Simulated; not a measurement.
disilene cation (H4Si2), SMILES [SiH2]=[SiH2] (connectivity only; charge and spin as stated), charge +1, multiplicity 2.

The structure is a stationary point at TPSSh-D3(BJ)/def2-TZVP. The multiplicity is an assumed one; other spin states were not compared.

Two levels are set side by side: PBE/def2-TZVPD and CAM-B3LYP/def2-TZVPD. Energy differences of separate SCF runs at the same geometry; the states with an electron removed or added have multiplicity 1 and 1. Differences are taken from unrounded values.

| quantity | CAM-B3LYP |
|---|---|
| vertical ionisation energy (eV) | 14.67 |
| vertical electron affinity (eV) | 7.67 |

### Question
What does PBE give, and how far is it from CAM-B3LYP? (An estimate is asked for; the answer gives what the named calculation found.)

### Answer

| quantity | PBE | PBE minus CAM-B3LYP |
|---|---|---|
| vertical ionisation energy (eV) | 14.86 | 0.19 |
| vertical electron affinity (eV) | 7.80 | 0.13 |

On these quantities the two levels nearly agree.
